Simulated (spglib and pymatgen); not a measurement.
# RbBiF4 in Fd-3m

Space group Fd-3m, origin choice 1 (No. 227); a = b = c = 12.0719 Å, α = β = γ = 90.00°

| atom | site | symmetry | x | y | z |
|---|---|---|---|---|---|
| Rb | 16c | .-3m | 0.1250 | 0.1250 | 0.1250 |
| Bi | 16d | .-3m | 0.6250 | 0.6250 | 0.6250 |
| F | 48f | 2.mm | 0.0000 | 0.0000 | 0.2874 |
| F | 8a | -43m | 0.0000 | 0.0000 | 0.0000 |
| F | 8b | -43m | 0.5000 | 0.5000 | 0.5000 |

Q: Describe the stacking of atomic layers parallel to (110) and the surface mesh of an ideal cut.

A: Surface mesh 8.536 Å × 12.072 Å, angle 90.0°, area 103.05 Å². The stacking repeats (up to a lateral shift) every 4.268 Å. Layers (atoms within 0.1 Å grouped), per mesh:

| layer | height (Å) | atoms | formal charge | gap to next (Å) |
|---|---|---|---|---|
| 1 | 0.00 | F4 | -4 | 0.32 |
| 2 | 0.32 | Bi2 Rb2 | +8 | 0.32 |
| 3 | 0.64 | F4 | -4 | 1.82 |
| 4 | 2.45 | F8 Bi2 Rb2 | 0 | 1.82 |

With formal charges Rb +1, Bi +3, F -1: the layers are charged, but a repeat unit that starts at layer 1 has no dipole, Tasker type II (non-polar for that cut).

Structure: Materials Project mp-615746, relaxed with DFT. By spglib and pymatgen, symprec 0.01 Å.
